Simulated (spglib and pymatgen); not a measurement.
Space group Fm-3m (No. 225); a = 11.440 Å, b = 11.440 Å, c = 11.440 Å, α = 90.00°, β = 90.00°, γ = 90.00°

| atom | site | symmetry | x | y | z |
|---|---|---|---|---|---|
| Cs | 8c | -43m | 0.2500 | 0.2500 | 0.2500 |
| In | 4a | m-3m | 0.0000 | 0.0000 | 0.0000 |
| Hg | 4b | m-3m | 0.5000 | 0.5000 | 0.5000 |
| Br | 24e | 4m.m | 0.0000 | 0.0000 | 0.2417 |

Do the factor-group analysis of the Γ-point phonons.

Point group m-3m, 10 atoms in the primitive cell, 30 modes. Γ = A1g + Eg + T1g + 2T2g + 5T1u + T2u. Acoustic: T1u. IR active: 4T1u. Raman active: A1g + Eg + 2T2g. Silent: T1g + T2u. (Labels as in phonopy's character tables, standard setting.)

Structure: Materials Project mp-1113300, relaxed with DFT. By spglib and pymatgen, symprec 0.01 Å.
